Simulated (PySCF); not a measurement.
Gas-phase reaction: 3 SiH4 + 3 SiO = 2 c-Si3H6 + 3 O

Computed with PySCF and rigid-rotor harmonic-oscillator thermochemistry at 1 bar. † marks an energy on the PBE0/def2-TZVP geometry and frequencies; other levels use their own. CCSD(T) freezes the core. Open shells (unrestricted): O (multiplicity 3, electronic degeneracy 9); the rest are closed-shell singlets. Spin-orbit splitting is ignored; it lowers the true energy and changes the entropy of O. B3LYP is the form with VWN-RPA correlation. c-Si3H6: computed as isolated molecules; such fragments, hydroxides, amides, oligomers or adducts are transient or little studied in the gas. CCSD(T) isn't extrapolated to the basis-set limit; its ΔH°(298 K) is 1333.3 kJ in def2-SVP and 1409.5 kJ in def2-TZVPP. The harmonic model lacks anharmonicity and excited electronic states, which grow with temperature; levels with a mode under 35 cm⁻¹ are left out. Warning, large T1 diagnostic: SiO (CCSD(T)/def2-SVP†, CCSD(T)/def2-TZVPP†).

```json
[
 {"level": "B3LYP/def2-TZVP†", "ΔE electronic, kJ": "1482", "ΔH°(298 K), kJ": "1473", "ΔS°(298 K), J/K": "-148", "ΔG°(1800 K), kJ": "1639"},
 {"level": "BLYP/def2-TZVP†", "ΔE electronic, kJ": "1596", "ΔH°(298 K), kJ": "1586", "ΔS°(298 K), J/K": "-148", "ΔG°(1800 K), kJ": "1752"},
 {"level": "CCSD(T)/def2-SVP†", "ΔE electronic, kJ": "1343", "ΔH°(298 K), kJ": "1333", "ΔS°(298 K), J/K": "-148", "ΔG°(1800 K), kJ": "1499"},
 {"level": "CCSD(T)/def2-TZVPP†", "ΔE electronic, kJ": "1419", "ΔH°(298 K), kJ": "1410", "ΔS°(298 K), J/K": "-148", "ΔG°(1800 K), kJ": "1576"},
 {"level": "PBE0/def2-QZVP†", "ΔE electronic, kJ": "1320", "ΔH°(298 K), kJ": "1310", "ΔS°(298 K), J/K": "-148", "ΔG°(1800 K), kJ": "1477"},
 {"level": "PBE0/def2-TZVP", "ΔE electronic, kJ": "1305", "ΔH°(298 K), kJ": "1295", "ΔS°(298 K), J/K": "-148", "ΔG°(1800 K), kJ": "1461"},
 {"level": "LDA/def2-TZVP†", "ΔE electronic, kJ": "1604", "ΔH°(298 K), kJ": "1595", "ΔS°(298 K), J/K": "-148", "ΔG°(1800 K), kJ": "1761"},
 {"level": "ωB97M-V/def2-TZVP†", "ΔE electronic, kJ": "1481", "ΔH°(298 K), kJ": "1471", "ΔS°(298 K), J/K": "-148", "ΔG°(1800 K), kJ": "1637"}
]
```
ΔH° is lowest at PBE0/def2-TZVP and highest at LDA/def2-TZVP†. No reference value is set beside these.
